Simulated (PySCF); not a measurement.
Positional isomers: butadiene amino+boryl. All species are isolated molecules in the gas phase. One relaxed conformer stands for each flexible species; it need not be the lowest. Strings in code marks are SMILES.

The T1 excitation (TDA) from two functionals at the same geometries (PBE0-D4/def2-TZVP), both in PySCF: PBE-D3(BJ)/def2-TZVP and PBE0-D4/def2-TZVP. Excitations are Tamm–Dancoff values on a coarser integration grid. The basis has no diffuse functions, so Rydberg states are missing or too high.

```tsv
species	PBE-D3(BJ)/def2-TZVP (eV)	PBE0-D4/def2-TZVP (eV)
`BC(=C)C(=C)N`	2.02	2.47
`BC(=C)/C=C\N`	1.77	2.14
`B/C(C=C)=C/N`	2.87	2.99
`B/C(C=C)=C\N`	2.20	2.42
`C(=C(/N)B)/C=C`	1.65	1.77
`B/C=C/C=C\N`	2.25	2.28
```

Over these rows, drawn at random from the members with no instability flagged (it was tested for open shells, ions and some series alone), PBE minus PBE0-D4: mean -0.22 eV, from -0.44 eV to -0.03 eV.
